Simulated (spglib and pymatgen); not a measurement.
Na3SbTe3 in P2₁3

Space group P2₁3 (No. 198); a = 9.6784 Å, b = 9.6784 Å, c = 9.6784 Å, α = 90.00°, β = 90.00°, γ = 90.00°

```json
[
 {"atom": "Na", "site": "4a", "symmetry": ".3.", "x": "0.4100", "y": "0.4100", "z": "0.4100"},
 {"atom": "Na", "site": "4a", "symmetry": ".3.", "x": "0.1827", "y": "0.1827", "z": "0.1827"},
 {"atom": "Na", "site": "4a", "symmetry": ".3.", "x": "0.6725", "y": "0.6725", "z": "0.6725"},
 {"atom": "Sb", "site": "4a", "symmetry": ".3.", "x": "0.9613", "y": "0.9613", "z": "0.9613"},
 {"atom": "Te", "site": "12b", "symmetry": "1", "x": "0.1195", "y": "0.5026", "z": "0.2596"}
]
```

All Te atoms are moved by 0.15 Å along [001], the rest is kept.

Q: Give the symmetry of the changed crystal and its independent sites.

A: Monoclinic, point group 2 (order 2, from 12), Pearson symbol mP28. Sites in one of the equivalent settings:

Space group P2₁ (No. 4); a = 9.678 Å, b = 9.678 Å, c = 9.678 Å, α = 90.00°, β = 90.00°, γ = 90.00°

| atom | site | symmetry | x | y | z |
|---|---|---|---|---|---|
| Na | 2a | 1 | 0.3400 | 0.9100 | 0.9100 |
| Na | 2a | 1 | 0.1600 | 0.5900 | 0.4100 |
| Na | 2a | 1 | 0.0673 | 0.3173 | 0.8173 |
| Na | 2a | 1 | 0.5673 | 0.6827 | 0.6827 |
| Na | 2a | 1 | 0.0775 | 0.1725 | 0.1726 |
| Na | 2a | 1 | 0.4225 | 0.3275 | 0.6725 |
| Sb | 2a | 1 | 0.7887 | 0.4613 | 0.4613 |
| Sb | 2a | 1 | 0.2887 | 0.5387 | 0.0387 |
| Te | 2a | 1 | 0.0096 | 0.4819 | 0.1195 |
| Te | 2a | 1 | 0.5096 | 0.4871 | 0.3805 |
| Te | 2a | 1 | 0.2526 | 0.8650 | 0.2596 |
| Te | 2a | 1 | 0.7526 | 0.1040 | 0.2404 |
| Te | 2a | 1 | 0.1305 | 0.2249 | 0.4974 |
| Te | 2a | 1 | 0.6305 | 0.7441 | 0.0026 |

Coordinates from mp-9191 of the Materials Project (computed, not measured). By spglib and pymatgen, symprec 0.01 Å.
